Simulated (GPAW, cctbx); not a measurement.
# By hand: from a DFT structure factor to an extinction distance in Cu4Br3Cl

Cu4Br3Cl, P-43m (no. 215), a = 5.6627 Å, b = 5.6627 Å, c = 5.6627 Å, α = 90.00°, β = 90.00°, γ = 90.00°.

| atom | mult. | x | y | z |
| --- | --- | --- | --- | --- |
| Br1 | 3 | 0 | 0 | 1/2 |
| Cu1 | 4 | 0.2597 | 0.2597 | 0.7403 |
| Cl1 | 1 | 1/2 | 1/2 | 1/2 |

The cell is our own: ordered zincblende alloy in the eight-atom cube, 3 of 4 Cl sites given to Br.

A DFT run (GPAW, PBE, 600 eV, 4×4×4 k-points, Fermi–Dirac width 0.02 eV) gives the static X-ray structure factor of 020 as 3.268 e for the conventional cell; superposed free atoms give 2.873 e. **Problem.** Find the Fourier component V of the crystal potential and the two-beam extinction distance at 80 kV in both cases.

### 1. Geometry

The cell volume is Ω = 181.59 Å³ and d(020) = 2.8314 Å, so g = 1/d = 0.3532 Å⁻¹.

### 2. The nuclei

Electrons feel nuclei as well as electrons, so the nuclear charges are summed with the same phases.

Phase sums Σ exp(2πi h·x), turned so that the total is real and positive: Br +3.000, Cu -3.970, Cl +1.000. Then F_Z = 35 × (+3.000) + 29 × (-3.970) + 17 × (+1.000) = 6.86 e. The electron term has the same sign for this reflection.

### 3. Mott–Bethe

Poisson's equation, term by term, gives V = (e/4πε₀)(F_Z − F)/(πΩg²), with e/4πε₀ = 14.3996 V Å.

The prefactor is 14.3996 × 2.8314²/(π × 181.59) = 0.20236 V per electron. Free atoms: (6.86 − 2.873) × 0.20236 = 0.807 V. Crystal: (6.86 − 3.268) × 0.20236 = 0.727 V. F changes by +13.75 % and V by -9.9 %: the same 0.39 e is measured against F_Z − F = 4.0 e in place of F = 2.9 e.

### 4. Extinction distance

In the two-beam case ξ = 1/(λU) with U = 2γm₀eV/h², that is ξ = 150.41 V Å²/(γλV).

At 80 kV, λ = 0.04176 Å and γ = 1.1566. Free atoms: ξ = 3858 Å. Crystal: ξ = 4282 Å. The thickness fringes go as sin²(πt/ξ), so the two patterns slip by a quarter of a period when t|1/ξ₁ − 1/ξ₀| = 1/4, at t ≈ 974 nm, thicker than usual samples. Thermal motion, absorption and many-beam coupling, left out here, change a real pattern.

### 5. Answer

V(020) is 0.73 V against 0.81 V, and ξ is 4282 against 3858 Å. Limits: static atoms, two beams; no Hubbard U on Cu.

Run times and hardware (Cu4Br3Cl), on shared hosts:

| program | run | level | atoms | k-mesh | cutoff | hardware | wall time |
| --- | --- | --- | --- | --- | --- | --- | --- |
| GPAW | relaxation | PBE | 8 | 4×4×4 | 650 eV | 4 MPI ranks of Arm Neoverse N1 | 5 min |
| GPAW | SCF and density | PBE | 8 | 4×4×4 | 600 eV | 4 MPI ranks of Arm Neoverse N1 | 30 s |
| cctbx | structure factors | – | – | – | – | 1 thread of Arm Neoverse N1 | 0.43 s |

Each time is that of one step. Some steps read the files of earlier runs, which need not all be listed here.
